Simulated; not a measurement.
Input:
A basis named .json is the Basis Set Exchange file of that set.

Input for the program:
```yaml
crystal:
  periodic: [false, false, false]
  atoms:
    - {symbol: O, position_ang: [-0.85177096, -0.26286977, -1.11410600]}
    - {symbol: O, position_ang: [-0.78317183, -0.24781217, 0.26778959]}
    - {symbol: N, position_ang: [0.38790164, 0.11808364, 0.85166684]}
    - {symbol: O, position_ang: [1.29552886, 0.40735875, 0.10110793]}
basis:
  gaussian:
    orbitals: aug-cc-pVTZ
    fitting: {mean_field: def2-universal-jkfit, correlation: aug-cc-pVTZ-RIFIT.json}
total_charge: -1
magnetization: {spin_polarized: false}
correlation: {method: mp2, electrons: outside_noble_gas}
```

**Question.** Predict the final energy.

**Answer.** -279.89016 Eh (RI-MP2/aug-cc-pVTZ). The basis has 184 functions.

It need not be the lowest isomer of its formula. Whether it binds its extra electron was not tested at this geometry.
